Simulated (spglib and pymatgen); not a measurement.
```
CELL_PARAMETERS angstrom
      4.74385     0.00000     0.00000
      0.00000     4.74385     0.00000
      0.00000     0.00000     4.74385
ATOMIC_POSITIONS crystal
  Pm 0.00000 0.00000 0.00000
  Sn 0.00000 0.50000 0.50000
  Sn 0.50000 0.00000 0.50000
  Sn 0.50000 0.50000 0.00000
```

Question: What is the symmetry of this crystal? Give space group, standard cell and sites.

Answer: Cubic, point group m-3m, Pearson symbol cP4, Cu3Au type structure; the primitive cell holds 4 atoms. Sites, in one of the equivalent choices of origin:

Space group Pm-3m (No. 221); a = b = c = 4.744 Å, α = β = γ = 90.00°

```
atom  site  symmetry       x       y       z
----  ----  --------  ------  ------  ------
Pm      1a      m-3m  0.0000  0.0000  0.0000
Sn      3c    4/mm.m  0.0000  0.5000  0.5000
```

Structure: Materials Project mp-862960, relaxed with DFT. (spglib and pymatgen; tolerance 0.01 Å.)
